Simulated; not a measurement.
Cartesian coordinates (Å):
SMILES: Cl/C=C/Cl
```xyz
6

Cl    -2.0996     0.4306    -0.0189
C     -0.5643    -0.3478     0.0183
C      0.5643     0.3478    -0.0182
Cl     2.0996    -0.4306     0.0189
H     -0.6036    -1.4274     0.0726
H      0.6036     1.4274    -0.0726
```
Charge 0, multiplicity 1.

Computed with frozen-core CCSD(T)/cc-pVTZ // r2SCAN-D4/def2-TZVP. The restricted HF reference is unstable towards unrestricted orbitals.

```yaml
HF energy: -995.93357 Ha
MP2 correlation energy: -0.69646 Ha
```

Estimate the CCSD correlation energy, the (T) correction, the total energy and the T1 diagnostic.


The CCSD correlation energy is -0.73656 Ha, the (T) correction is -0.03464 Ha and the CCSD(T) total energy comes out as -996.70477 Ha. The T1 diagnostic is 0.010.
